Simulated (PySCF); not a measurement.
Gas-phase reaction: (CH3)2SiCl2 + 2 CH4 = Si(CH3)4 + 2 HCl

Energies from PySCF, thermal terms from the rigid-rotor harmonic-oscillator model, ideal gas at 1 bar. † marks an energy on the PBE0/def2-TZVP geometry and frequencies; other levels use their own. CCSD(T) freezes the core. 6-31G* has spherical d functions here. All species are closed-shell singlets. B3LYP is the form with VWN-RPA correlation. CCSD(T) isn't extrapolated to the basis-set limit. The harmonic model lacks anharmonicity and excited electronic states, which grow with temperature; levels with a mode under 35 cm⁻¹ are left out. Internal rotation in (CH3)2SiCl2, Si(CH3)4 is treated as a harmonic vibration of one conformer, which makes the entropy rough.

ΔH° and ΔS° at 298 K: B3LYP/6-31G* 247 kJ, -1 J/K; B3LYP/def2-TZVP† 224 kJ, -2 J/K; CCSD(T)/def2-SVP† 208 kJ, -2 J/K.

Question: With the heat capacities included, give log10 K (1 bar) at 500, 600, 1600, 1800, 2500 K from B3LYP/6-31G*, B3LYP/def2-TZVP†, CCSD(T)/def2-SVP†.

Answer: 
```
T (K)  B3LYP/6-31G*  B3LYP/def2-TZVP†  CCSD(T)/def2-SVP†
-----  ------------  ----------------  -----------------
500           -25.8             -23.4              -21.7
600           -21.4             -19.4              -18.0
1600           -7.3              -6.6               -6.1
1800           -6.3              -5.7               -5.2
2500           -4.1              -3.7               -3.3
```
